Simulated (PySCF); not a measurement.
Ga(H)(Me)(vinyl) (C3H7Ga), SMILES C=[CH][GaH][CH3].

The structure is a stationary point at r2SCAN-D4/def2-SVP. The structure was generated by enumeration; whether it is a known compound was not checked. One conformer was computed; it need not be the lowest.

Computed with r2SCAN/def2-TZVP (PySCF).

Symmetry labels are those of the subgroup Cs that the program uses (full group Cs).

Task: List the valence orbital energies around the gap with their symmetry. (Estimate from the structure and the level; the computed values follow.)

Result: 
| orbital | symmetry | energy (eV) |
|---|---|---|
| HOMO−7 | A' | -11.73 |
| HOMO−6 | A' | -10.52 |
| HOMO−5 | A' | -9.98 |
| HOMO−4 | A" | -9.82 |
| HOMO−3 | A' | -9.41 |
| HOMO−2 | A" | -7.06 |
| HOMO−1 | A' | -7.01 |
| HOMO | A' | -6.75 |
| LUMO | A" | -2.06 |
| LUMO+1 | A" | 0.01 |
| LUMO+2 | A' | 0.76 |
| LUMO+3 | A' | 1.46 |
